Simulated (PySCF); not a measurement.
Gas-phase reaction: GeCl₂ + 5 GeF₄ = 6 GeF₃ + 2 ClF

Method: PySCF energies plus ideal-gas RRHO corrections (1 bar). † marks an energy on the PBE0/def2-TZVP geometry and frequencies. MP2 and CCSD(T) freeze the core. Open shells (unrestricted): GeF₃ (multiplicity 2); the rest are closed-shell singlets. B3LYP is the form with VWN-RPA correlation. Ge: all electrons, no relativistic terms. GeF₃: computed as isolated molecules; such fragments, hydroxides, amides, oligomers or adducts are transient or little studied in the gas. MP2 isn't extrapolated to the basis-set limit; its ΔH°(298 K) is 1672.9 kJ in def2-SVP and 1672.4 kJ in def2-TZVPP. CCSD(T) isn't extrapolated to the basis-set limit; its ΔH°(298 K) is 1636.9 kJ in def2-SVP and 1639.1 kJ in def2-TZVPP. The harmonic model lacks anharmonicity and excited electronic states, which grow with temperature; levels with a mode under 35 cm⁻¹ are left out.

```tsv
level	ΔE electronic, kJ	ΔH°(298 K), kJ	ΔS°(298 K), J/K	ΔG°(1000 K), kJ
B3LYP/def2-TZVP†	1474	1457	423	1040
CCSD(T)/def2-TZVPP†	1656	1639	423	1222
M06-2X/def2-TZVP†	1608	1592	423	1175
MP2/def2-SVP†	1690	1673	423	1256
MP2/def2-TZVPP†	1689	1672	423	1256
```
ΔH° is lowest at B3LYP/def2-TZVP† and highest at MP2/def2-SVP†. No reference value is set beside these.
